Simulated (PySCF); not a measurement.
Gas-phase reaction: 3 CH3SiH2 + CH3C(CH3)2CH3 → 3 H2CSiH2 + 5 CH3

Method: PySCF energies plus ideal-gas RRHO corrections (1 bar). † marks an energy on the PBE0/def2-TZVP geometry and frequencies; other levels use their own. MP2 and CCSD(T) freeze the core. 6-31G* has spherical d functions here. Open shells (unrestricted): CH3SiH2 (multiplicity 2), CH3 (multiplicity 2); the rest are closed-shell singlets. B3LYP is the form with VWN-RPA correlation. CH3SiH2, H2CSiH2: computed as isolated molecules; such fragments, hydroxides, amides, oligomers or adducts are transient or little studied in the gas. MP2 isn't extrapolated to the basis-set limit; its ΔH°(298 K) is 1129.9 kJ in def2-SVP and 1099.0 kJ in def2-TZVPP. CCSD(T) isn't extrapolated to the basis-set limit. The harmonic model lacks anharmonicity and excited electronic states, which grow with temperature; levels with a mode under 35 cm⁻¹ are left out. Internal rotation in CH3SiH2, CH3C(CH3)2CH3 is treated as a harmonic vibration of one conformer, which makes the entropy rough.

```csv
level,"ΔE electronic, kJ","ΔH°(298 K), kJ","ΔS°(298 K), J/K","ΔG°(800 K), kJ"
B3LYP/6-31G*,1138,1048,605,553
CCSD(T)/def2-SVP†,1150,1064,599,575
HF/6-31G*,1004,901,619,392
M06-2X/def2-TZVP†,1185,1098,599,609
MP2/def2-SVP†,1216,1130,599,641
PBE0/def2-TZVP,1165,1078,599,589
LDA/def2-TZVP†,1374,1288,599,798
```
ΔH° is lowest at HF/6-31G* and highest at LDA/def2-TZVP†. No reference value is set beside these.
